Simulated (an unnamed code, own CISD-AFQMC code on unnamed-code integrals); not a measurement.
CNS, SMILES `N#C[S+]` (lower triplet) (charge 1, multiplicity 3). The linear singlet lies higher and needs more than one determinant, so no gap is given.

Cartesian coordinates (Å):
```xyz
3

N     -1.3294    -0.0014     0.0000
C     -0.1260     0.0015     0.0000
S      1.4555    -0.0002     0.0000
```
Charge +1, spin multiplicity 3.

Frozen-core correlation energies in cc-pVDZ at a geometry from B3LYP-D3(BJ)/def2-TZVP, on an HF energy of -489.47762 Ha (<S^2> = 2.44). Wave-function levels are from the unnamed code, the walk from an own CISD-AFQMC code on the unnamed code integrals (time step 0.005/Ha, trial state from CCSD amplitudes, largest double 0.08).

```tsv
level	correlation energy (mHa)
MP2	-313.4
CCSD	-365.9
CCSD(T)	-382.7
CCSDT(Q)	-386.8
```

What correlation energy does phaseless AFQMC give, and where does it lie among these levels?

-384.6 ± 0.4 mHa (one standard error). AFQMC minus each level: MP2 -71.2 mHa, CCSD -18.7 mHa, CCSD(T) -2.0 mHa, CCSDT(Q) +2.2 mHa. The trial state is poor here (a large double or spin contamination), so the constraint can bias the walk beyond its error bar.
